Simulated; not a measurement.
# CuSn2 (built on the sites of a database entry of Zr2Cu): a soft mode frozen in, part 2 of 3

Aim: this structure of CuSn2 (built on the sites of a database entry of Zr2Cu) is to be tested for unstable modes, and one is followed downhill.

DFT PBEsol, scalar-relativistic, plane waves, PAW.

So far, highest frequency on the path or at a solved wavevector (cm⁻¹): step 2 (the dispersion) 150. Also lowest frequency on the path (cm⁻¹): step 2 -46.8.

The structure was built from a prototype and need not be the compound's stable phase.

## Step 4: The mode frozen in, largest atomic shift 0.14 Å

The atoms are moved along the unstable eigenvector, the largest shift by 0.14 Å, with the cell fixed.

File input.yaml:

```yaml
crystal:
  lattice:
    - [3.1429167351, 3.1429167351, 0.0]
    - [-3.1429167351, 3.1429167351, 0.0]
    - [-1.5714583675, 1.5714583675, 6.341300319]
  atoms:
    - { symbol: Sn, position: [0.0, 0.6488831356, 0.7223358317] }
    - { symbol: Sn, position: [0.5, 0.1287810326, 0.7223358317] }
    - { symbol: Sn, position: [0.0, 0.3712189674, 0.2776641683] }
    - { symbol: Sn, position: [0.5, 0.8511168644, 0.2776641683] }
    - { symbol: Cu, position: [0.0, 0.0314977957, 0.0] }
    - { symbol: Cu, position: [0.5, 0.4685022043, 0.0] }
kpoints:
  mp_grid: { grid: [8, 8, 8] }
hamiltonian:
  xc: pbesol
scf:
  occupations: { method: methfessel_paxton, width: 0.15 }
output:
  forces: true
  stress: true
  eigenvalues: true
```

Launch:

```bash
> dft run input.yaml --threads 8 --pin off --max-ram 14336MiB --backend cpu --events-out ev --progress --plain --runs-dir out
```

Numbers of over 12 decimals in the logs are rounded to 6 here.

The program printed:

```text
[...]
Crystal: 6 atoms, lattice volume = 125.278 Å³
Basis set: ecut = 420 eV, 2481 PW (Γ), exchange–correlation on 60×60×90 points (8 copies of the dense FFT grid, shifted against one another)
Bands: 57, of which v1, the nominal top of the filled ones, is band 47 counted from 1 (46 counted from 0)
Symmetry: 8 space group operations
[...]
k-points: 105 of 512
[...]
k-point 0: bands = [... 43 lower, 10.3696, 10.4553, 11.5849, 13.1698, 13.1805, 14.6741, 14.8823, 15.8317, ... 6 higher]
  k-point 1: bands = [... 43 lower, 10.2180, 10.4460, 11.8332, 12.9031, 13.2274, 14.2316, 15.2311, 15.5140, ... 6 higher]
  k-point 2: bands = [... 43 lower, 9.9979, 10.4343, 12.3540, 12.3590, 13.2991, 13.8772, 14.0009, 16.3366, ... 6 higher]
  k-point 104: bands = [... 43 lower, 10.0219, 10.0952, 10.0952, 11.0179, 11.0179, 15.1070, 15.1070, 15.6798, ... 6 higher]
[key lines of the parts left out:]
SCF converged after 8 iterations
Free energy (F): -36976.177060 eV
Fermi energy:    12.633826 eV
P = ⅓ Tr σ = 0.0892 GPa (0.892 kbar)
```

Elapsed: 4.7 s, on 8 threads of Arm Neoverse V2, shared host; peak memory 0.96 GiB; 35 s of CPU time.

Numbers from this step:

* pressure: 0.08924 GPa
* energy from the undistorted cell: -0.587 meV/atom

The energy, extrapolated to zero smearing, is -0.59 meV/atom against the undistorted cell.

The run ends at a pressure of 0.09 GPa, with forces up to 0.017 eV/Å.

## Step 5: Energy along the mode, all amplitudes (two of the runs are shown above)

An imaginary frequency means negative curvature, so the energy should fall and then rise again as anharmonic terms take over.

Numbers from this step:

```
depth at the lowest point sampled  : 0.587 meV/atom
largest atomic shift at that point : 0.14 Å
```

Table of energy from the parent by largest atomic shift:

```
largest atomic shift (Å)  energy from the parent (meV/atom)
                   0.000                                  0
                   0.040                             -0.073
                   0.080                             -0.273
                   0.140                             -0.587
                   0.220                             -0.111
                   0.320                               4.23
```

Displacement at unit largest shift by atom:

```
atom   x (Å)   y (Å)  z (Å)   size
 Sn1  -0.226   0.226  0.000  0.320
 Sn2   0.226  -0.226  0.000  0.320
 Sn3  -0.226   0.226  0.000  0.320
 Sn4   0.226  -0.226  0.000  0.320
 Cu5  -0.707   0.707  0.000  1.000
 Cu6   0.707  -0.707  0.000  1.000
```

The lowest of the steps tried is at 0.14 Å, 0.587 meV/atom below the parent; the bottom of the well need not coincide with a step.

## Step 6: Relaxation from the frozen mode

Starting from the lowest point found, all atoms and the cell are let go, so that strain and other modes of the same symmetry can join in.

Changes to input.yaml since step 4:

```diff
@@ -22 +22,6 @@
   eigenvalues: true
+relax:
+  adjacent_minimum: "off"
+  f_tol: 0.002
+  max_steps: 120
+  cell: { stress_tol: 0.03 }
```

The program printed:

```text
[...]
Crystal: 6 atoms, lattice volume = 125.278 Å³
Basis set: ecut = 420 eV, 2481 PW (Γ), exchange–correlation on 60×60×90 points (8 copies of the dense FFT grid, shifted against one another)
Bands: 57, of which v1, the nominal top of the filled ones, is band 47 counted from 1 (46 counted from 0)
Symmetry: 8 space group operations
[...]
k-points: 105 of 512
[...]
SCF iter   1: F=—  HF=-36976.194647 eV  |F-HF|=—  |Δ(HF+E_count)|=         —  Δρ=1.04e-2  dr2=9.56e-2  ethr=1.77e-3  ⟨swp⟩=7.8  Hψ=24742  notcnv=0  defer=45
[...]
SCF iter   8: F=-36976.177060 eV  HF=-36976.177060 eV  |F-HF|=4.80e-9  |Δ(HF+E_count)|=   3.33e-9  S|Δr|=    0.00e0  Δρ=2.56e-6  dr2=9.66e-9  ethr=1.06e-10  ⟨swp⟩=9.4  Hψ=24055  notcnv=0
SCF 1 converged in 8 iterations: F = -36976.177060 eV  dr2 = 9.66e-9
[...]
relax step   1: F+E_penalty+E_count = -36976.17706041 eV  Δ(F+E_penalty+E_count) = +0.000e0 eV  max|allowed force component| = 1.194e-2 eV/Å  Δτ_max = 0.0000 Å  P = +0.089 GPa  Ω = 125.278 Å³  (8 SCF iters, dr2 threshold 1.00e-7 eV, accepted)
Crystal: 6 atoms, lattice volume = 125.043 Å³
Basis set: ecut = 420 eV, 2473 PW (Γ), exchange–correlation on 60×60×90 points (8 copies of the dense FFT grid, shifted against one another)
[...]
iter 1 solved again at ethr=7.86e-7 eV; its pass at ethr=3.10e-3 eV (dr2=7.39e-4 eV) is discarded
[...]
SCF iter   6: F=-36976.182512 eV  HF=-36976.182512 eV  |F-HF|=1.12e-7  |Δ(HF+E_count)|=   4.54e-7  S|Δr|=    0.00e0  Δρ=6.09e-6  dr2=1.47e-7  ethr=6.38e-10  ⟨swp⟩=6.9  Hψ=23600  notcnv=0
the search or the solves at the SCF's close seem to have found levels that the self-consistency loop had missed (the run counts 1). By its estimate they hold under 1e-12 electrons; where the run keeps them, the occupations were computed again with them
SCF 2 converged in 6 iterations: F = -36976.182512 eV  dr2 = 1.47e-7
relax step   2: F+E_penalty+E_count = -36976.18251230 eV  Δ(F+E_penalty+E_count) = -5.452e-3 eV  max|allowed force component| = 2.225e-2 eV/Å  Δτ_max = 0.0109 Å  P = +0.011 GPa  Ω = 125.043 Å³  energy of the carried Pulay correction = +7.994e-5 eV  (6 SCF iters, dr2 threshold 6.00e-7 eV, accepted)
Crystal: 6 atoms, lattice volume = 126.093 Å³
Basis set: ecut = 420 eV, 2489 PW (Γ), exchange–correlation on 60×60×90 points (8 copies of the dense FFT grid, shifted against one another)
[...]
SCF iter   7: F=-36976.175625 eV  HF=-36976.175625 eV  |F-HF|=2.64e-8  |Δ(HF+E_count)|=   1.29e-7  S|Δr|=    0.00e0  Δρ=3.86e-6  dr2=3.88e-8  ethr=3.02e-10  ⟨swp⟩=6.7  Hψ=25327  notcnv=0
SCF 3 converged in 7 iterations: F = -36976.175625 eV  dr2 = 3.88e-8
relax step   3: F+E_penalty+E_count = -36976.17562502 eV  Δ(F+E_penalty+E_count) = +6.887e-3 eV  max|allowed force component| = 1.487e-1 eV/Å  Δτ_max = 0.0382 Å  P = -0.043 GPa  Ω = 126.093 Å³  energy of the carried Pulay correction = -2.764e-4 eV  (7 SCF iters, dr2 threshold 2.83e-7 eV, rejected (line search))
[... from here on, the SCF cycles and remarks between the steps are left out ...]
relax step   4: F+E_penalty+E_count = -36976.18691859 eV  Δ(F+E_penalty+E_count) = -4.406e-3 eV  max|allowed force component| = 3.502e-2 eV/Å  Δτ_max = 0.0237 Å  P = -0.050 GPa  Ω = 125.274 Å³  energy of the carried Pulay correction = +1.158e-6 eV  (10 SCF iters, accepted)
relax step   5: F+E_penalty+E_count = -36976.20079875 eV  Δ(F+E_penalty+E_count) = -1.388e-2 eV  max|allowed force component| = 4.070e-2 eV/Å  Δτ_max = 0.0828 Å  P = -0.081 GPa  Ω = 125.764 Å³  energy of the carried Pulay correction = -1.650e-4 eV  (7 SCF iters, dr2 threshold 4.10e-7 eV, accepted)
relax step   6: F+E_penalty+E_count = -36976.21751463 eV  Δ(F+E_penalty+E_count) = -1.672e-2 eV  max|allowed force component| = 5.947e-2 eV/Å  Δτ_max = 0.0796 Å  P = -0.124 GPa  Ω = 126.403 Å³  energy of the carried Pulay correction = -3.808e-4 eV  (7 SCF iters, dr2 threshold 6.00e-7 eV, accepted)
relax step   7: F+E_penalty+E_count = -36976.22641756 eV  Δ(F+E_penalty+E_count) = -8.903e-3 eV  max|allowed force component| = 3.030e-2 eV/Å  Δτ_max = 0.0218 Å  P = -0.025 GPa  Ω = 126.480 Å³  energy of the carried Pulay correction = -4.068e-4 eV  (7 SCF iters, dr2 threshold 6.00e-7 eV, accepted)
relax step   8: F+E_penalty+E_count = -36976.22804424 eV  Δ(F+E_penalty+E_count) = -1.627e-3 eV  max|allowed force component| = 4.183e-2 eV/Å  Δτ_max = 0.0228 Å  P = -0.064 GPa  Ω = 126.082 Å³  energy of the carried Pulay correction = -2.724e-4 eV  (7 SCF iters, dr2 threshold 5.13e-7 eV, accepted)
relax step   9: F+E_penalty+E_count = -36976.22909038 eV  Δ(F+E_penalty+E_count) = -1.046e-3 eV  max|allowed force component| = 1.861e-2 eV/Å  Δτ_max = 0.0286 Å  P = +0.313 GPa  Ω = 125.941 Å³  energy of the carried Pulay correction = -2.250e-4 eV  (7 SCF iters, dr2 threshold 1.09e-7 eV, accepted)
relax step  10: F+E_penalty+E_count = -36976.22924006 eV  Δ(F+E_penalty+E_count) = -1.497e-4 eV  max|allowed force component| = 5.599e-3 eV/Å  Δτ_max = 0.0061 Å  P = -0.201 GPa  Ω = 126.733 Å³  energy of the carried Pulay correction = -4.920e-4 eV  (5 SCF iters, dr2 threshold 3.56e-7 eV, accepted)
relax step  11: F+E_penalty+E_count = -36976.22962262 eV  Δ(F+E_penalty+E_count) = -3.826e-4 eV  max|allowed force component| = 1.030e-3 eV/Å  Δτ_max = 0.0017 Å  P = +0.000 GPa  Ω = 126.361 Å³  energy of the carried Pulay correction = -3.666e-4 eV  (5 SCF iters, dr2 threshold 1.20e-7 eV, accepted)
relax step  12: F+E_penalty+E_count = -36976.23096613 eV  Δ(F+E_penalty+E_count) = -1.344e-3 eV  max|allowed force component| = 1.147e-3 eV/Å  Δτ_max = 0.0000 Å  P = +0.012 GPa  Ω = 126.361 Å³  stress off target by 5.14e-2 GPa  SCF on the basis re-selected at this cell (its energy is not comparable with the rows above)  (8 SCF iters)
relax step  13: F+E_penalty+E_count = -36976.23098571 eV  Δ(F+E_penalty+E_count) = -1.958e-5 eV  max|allowed force component| = 3.519e-4 eV/Å  Δτ_max = 0.0021 Å  P = -0.001 GPa  Ω = 126.390 Å³  energy of the carried Pulay correction = -1.117e-5 eV  (6 SCF iters, dr2 threshold 6.61e-9 eV, accepted)
Basis set: ecut = 420 eV, 2451 PW (Γ), exchange–correlation on 60×72×90 points (8 copies of the dense FFT grid, shifted against one another)
[...]
SCF iter   6: F=-36976.231000 eV  HF=-36976.231000 eV  |F-HF|=0.00e0  |Δ(HF+E_count)|=  2.91e-11  S|Δr|=    0.00e0  Δρ=6.08e-8  dr2=4.73e-12  ethr=1.00e-12  ⟨swp⟩=5.9  Hψ=24259  notcnv=0
SCF 14 converged in 6 iterations: F = -36976.231000 eV  dr2 = 4.73e-12
relax step  14: F+E_penalty+E_count = -36976.23100045 eV  Δ(F+E_penalty+E_count) = -1.474e-5 eV  max|allowed force component| = 3.512e-4 eV/Å  Δτ_max = 0.0000 Å  P = -0.001 GPa  Ω = 126.390 Å³  stress off target by 3.58e-3 GPa  SCF on the basis re-selected at this cell (its energy is not comparable with the rows above)  (6 SCF iters)
[...]
SCF converged after 6 iterations
[...]
Free energy (F): -36976.231000 eV
[...]
Internal energy: -36976.231553 eV  (E = F + TS)
E sigma→0 (E₀):  -36976.231139 eV
Entropy (-TS):   0.000553 eV (0.092 meV/atom)
Fermi energy:    12.474091 eV
[...]
--- Forces (eV/Å), atoms counted from 1 ---
  atom   1  Sn     0.00035115    -0.00035115     0.00029420
  atom   2  Sn    -0.00035115     0.00035115     0.00029420
  atom   3  Sn     0.00035115    -0.00035115    -0.00029420
  atom   4  Sn    -0.00035115     0.00035115    -0.00029420
  atom   5  Cu     0.00017214    -0.00017214    -0.00000000
  atom   6  Cu    -0.00017214     0.00017214     0.00000000
  max |Σ_I F_I| component: 3.47e-18 eV/Å
--- Stress (GPa, compression-positive) ---
       -0.001341      -0.002234      -0.000000
       -0.002234      -0.001341       0.000000
       -0.000000       0.000000       0.000026
  P = ⅓ Tr σ = -0.0009 GPa (-0.009 kbar)
--- Band table (eV; the first three rows and the last of 105) ---
  k-point 0: bands = [... 43 lower, 10.2017, 10.2162, 10.7605, 12.7421, 13.7405, 15.3364, 15.4819, 16.2482, ... 6 higher]
  k-point 1: bands = [... 43 lower, 10.0927, 10.1948, 11.0313, 12.7844, 13.4486, 14.7106, 15.5234, 16.2317, ... 6 higher]
  k-point 2: bands = [... 43 lower, 10.1750, 10.3228, 11.5439, 12.8535, 12.9115, 14.1478, 14.2066, 15.7290, ... 6 higher]
  k-point 104: bands = [... 43 lower, 9.7911, 10.0482, 10.0482, 10.9946, 10.9946, 15.0792, 15.0792, 15.7521, ... 6 higher]
--- Relaxed structure (12 steps of the walk, 11 accepted, 2 SCFs on fresh bases) ---
  F+E_penalty+E_count = -36976.23100045 eV   max|allowed force component| = 3.512e-4 eV/Å   (the final SCF, on the basis selected at the relaxed cell)
  cell:  # Å, volume = 126.3900 Å³
    - [2.985757, 2.985757, 6.560611022960645e-19]
    - [-3.387944, 3.387944, 2.6713235968228356e-11]
    - [-1.693972, 1.693972, 6.247293]
  atoms:
    - { symbol: Sn, position: [0.0, 0.659211, 0.721403] }
    - { symbol: Sn, position: [0.5, 0.119386, 0.721403] }
    - { symbol: Sn, position: [0.0, 0.380614, 0.278597] }
    - { symbol: Sn, position: [0.500000, 0.840789, 0.278597] }
    - { symbol: Cu, position: [0.0, 0.079941, -1.9180933556630153e-18] }
    - { symbol: Cu, position: [0.5, 0.420059, 1.8639513546892113e-18] }
```

It took 76 s on 8 threads; peak memory 1 GiB.

The steps of the relaxation:

```
step  energy less that of the first step (eV)  largest force component (eV/Å)  pressure (GPa)  volume (Å³)
   1                                   0.0000                          0.0119            0.09       125.28
   2                                  -0.0055                          0.0223            0.01       125.04
   3                                   0.0014                          0.1487           -0.04       126.09
   4                                  -0.0099                          0.0350           -0.05       125.27
   5                                  -0.0237                          0.0407           -0.08       125.76
   6                                  -0.0405                          0.0595           -0.12       126.40
   7                                  -0.0494                          0.0303           -0.03       126.48
   8                                  -0.0510                          0.0418           -0.06       126.08
   9                                  -0.0520                          0.0186            0.31       125.94
  10                                  -0.0522                          0.0056           -0.20       126.73
  11                                  -0.0526                          0.0010            0.00       126.36
 12*                                  -0.0539                          0.0011            0.01       126.36
  13                                  -0.0539                          0.0004            0.00       126.39
 14*                                  -0.0539                          0.0004            0.00       126.39
```

Relaxation steps marked * repeat the geometry before them on a plane-wave basis chosen anew for their cell, so energy and pressure can jump there. Relaxation step 3 was tried and not accepted.

The run keeps the 8 symmetry operations that it works with, so distortions that break them were not tested.

```
conventional cell, symmetrised  before   after  change
                         a (Å)  12.683  12.495  -1.5 %
                         b (Å)   4.445   4.791  +7.8 %
                         c (Å)   4.445   4.222  -5.0 %
              volume (Å³/atom)   20.88   21.06  +0.9 %
```

The atoms that moved most (Å, as changes of fractional coordinates times the final cell):

```
atom      dx      dy      dz  length
 Cu6   0.164  -0.164   0.000   0.232
 Cu5  -0.164   0.164   0.000   0.232
 Sn1  -0.033   0.033  -0.006   0.048
 Sn2   0.033  -0.033  -0.006   0.048
 Sn4   0.033  -0.033   0.006   0.048
 Sn3  -0.033   0.033   0.006   0.048
```

Final coordinates:

```xyz
6
Lattice="2.9858 2.9858 0.0000 -3.3879 3.3879 0.0000 -1.6940 1.6940 6.2473" Properties=species:S:1:pos:R:3 pbc="T T T"
Sn   -3.4554    3.4554    4.5068
Sn   -0.1336    3.1194    4.5068
Sn   -1.7614    1.7614    1.7405
Sn   -1.8276    4.8134    1.7405
Cu   -0.2708    0.2708    0.0000
Cu    0.0697    2.9160    0.0000
```

This step gave:

| Quantity | Value |
| --- | --- |
| pressure | -8.86e-4 GPa |
| volume per atom | 21.06 Å³ |

The distorted start has space group Cmcm; the relaxation ends in Cmcm.

## Step 7: The new phase in its own primitive cell

The relaxed structure is symmetrised, reduced to its primitive cell and relaxed tightly, as its phonons need.

input.yaml, the sections that differ from step 6:

```yaml
crystal:
  lattice:
    - [6.2472930547, -2.3956384836, 0.0]
    - [6.2472930547, 2.3956384836, 0.0]
    - [0.0, 0.0, 4.2224979524]
  atoms:
    - { symbol: Sn, position: [0.3693861358, 0.9092106271, 0.75] }
    - { symbol: Sn, position: [0.9092106271, 0.3693861358, 0.25] }
    - { symbol: Sn, position: [0.0907893729, 0.6306138642, 0.75] }
    - { symbol: Sn, position: [0.6306138642, 0.0907893729, 0.25] }
    - { symbol: Cu, position: [0.6700590317, 0.3299409683, 0.75] }
    - { symbol: Cu, position: [0.3299409683, 0.6700590317, 0.25] }
relax:
  adjacent_minimum: "off"
  f_tol: 0.001
  max_steps: 60
  cell: { stress_tol: 0.01 }
# kpoints, hamiltonian, scf, output: as in step 6
```

The program printed:

```text
[...]
Crystal: 6 atoms, lattice volume = 126.390 Å³
Basis set: ecut = 420 eV, 2451 PW (Γ), exchange–correlation on 90×90×60 points (8 copies of the dense FFT grid, shifted against one another)
Bands: 57, of which v1, the nominal top of the filled ones, is band 47 counted from 1 (46 counted from 0)
Symmetry: 8 space group operations
[...]
k-points: 105 of 512
[...]
- [6.2472930547, -2.3956384836, 0.0]
    - [6.2472930547, 2.3956384836, 0.0]
    - [0.0, 0.0, 4.2224979524]
  atoms:
    - { symbol: Sn, position: [0.369386, 0.9092106271, 0.750000] }
    - { symbol: Sn, position: [0.9092106271, 0.369386, 0.250000] }
    - { symbol: Sn, position: [0.090789, 0.630614, 0.750000] }
    - { symbol: Sn, position: [0.630614, 0.090789, 0.250000] }
    - { symbol: Cu, position: [0.6700590317, 0.329941, 0.750000] }
    - { symbol: Cu, position: [0.329941, 0.6700590317, 0.250000] }
[key lines of the parts left out:]
SCF converged after 8 iterations
Free energy (F): -36976.231000 eV
Fermi energy:    12.474091 eV
P = ⅓ Tr σ = -0.0009 GPa (-0.009 kbar)
```

Run time: 12 s. Hardware: 8 threads; peak memory 1 GiB; 90 s of CPU time.

Little changed from the start: no atom moved by 0.005 Å and no cell edge by 0.1 %.

The largest force component left is 0.50 meV/Å and the pressure is -0.001 GPa, within the tolerances set. The cell now holds 21.06 Å³/atom.

(Part 2 of 3 ends here.)

[Logs are printed without paths, hosts, clocks, repeated set-up lines and the standing remarks that a program may print on its own settings, such as how far it seeks lower states.]

[Hosts, paths, dates, database ids (printed as entryN), source tags and the programs' standing remarks are cut or masked in the printed files.]
